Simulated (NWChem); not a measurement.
System meant: C2H3AgO; SMILES [CH3][Ag]<-[C-]#[O+]

Here is an NWChem input.

```
start job
memory heap 200 mb stack 900 mb global 1100 mb
geometry units angstroms noautoz
  Ag    -0.603656     0.073515     0.003008
  C     -1.127105     2.083489     0.005323
  H     -0.376375     2.686814    -0.529985
  H     -1.201912     2.470974     1.034108
  H     -2.100480     2.239445    -0.486968
  O      0.196594    -2.999465    -0.000523
  C     -0.087307    -1.908652     0.000723
end
basis spherical
  Ag library def2-svp
  C library def2-svp
  H library def2-svp
  O library def2-svp
end
ecp
  Ag library def2-ecp
end
dft
  odft
  mult 2
  xc pbe0
  iterations 150
  mulliken
end
task dft energy
```

End of the output:

```
 Summary of "ao basis" -> "" (spherical)
 ------------------------------------------------------------------------------
       Tag                 Description            Shells   Functions and Types
 ---------------- ------------------------------  ------  ---------------------
 Ag                         def2-svp                11       31   5s3p2d1f
 C                          def2-svp                 6       14   3s2p1d
 H                          def2-svp                 3        5   2s1p
 O                          def2-svp                 6       14   3s2p1d

                                 NWChem DFT Module
                                 -----------------

 Summary of "ao basis" -> "ao basis" (spherical)
 ------------------------------------------------------------------------------
       Tag                 Description            Shells   Functions and Types
 ---------------- ------------------------------  ------  ---------------------
 Ag                         def2-svp                11       31   5s3p2d1f
 C                          def2-svp                 6       14   3s2p1d
 H                          def2-svp                 3        5   2s1p
 O                          def2-svp                 6       14   3s2p1d

      Symmetry analysis of basis
      --------------------------

        a          36
        e+         26
        e-         26

  Rotation of axis
  number of electrons :                   42
  multiplicity        :                    2
 ------------------------------------------------------------------------
  no. of electrons and multiplicity not compatible                  42
 ------------------------------------------------------------------------
 ------------------------------------------------------------------------
  current input line :
    28: task dft energy
 ------------------------------------------------------------------------
 ------------------------------------------------------------------------
 There is an error in the input file
 ------------------------------------------------------------------------
 For more information see the NWChem manual at https://nwchemgit.github.io

0: no. of electrons and multiplicity not compatible:Received an Error in Communication
```

### Question
Find the fault in this run and fix the input.

### Answer
The program refused the input. Cause: the multiplicity doesn't fit the number of electrons (an even count wants an odd multiplicity, and the reverse). This input runs:
```
start job
memory heap 200 mb stack 900 mb global 1100 mb
geometry units angstroms noautoz
  Ag    -0.603656     0.073515     0.003008
  C     -1.127105     2.083489     0.005323
  H     -0.376375     2.686814    -0.529985
  H     -1.201912     2.470974     1.034108
  H     -2.100480     2.239445    -0.486968
  O      0.196594    -2.999465    -0.000523
  C     -0.087307    -1.908652     0.000723
end
basis spherical
  Ag library def2-svp
  C library def2-svp
  H library def2-svp
  O library def2-svp
end
ecp
  Ag library def2-ecp
end
dft
  xc pbe0
  iterations 150
  mulliken
end
task dft energy
```
It converges to -299.87814 Ha (PBE0/def2-SVP with def2 effective core potentials on Ag).
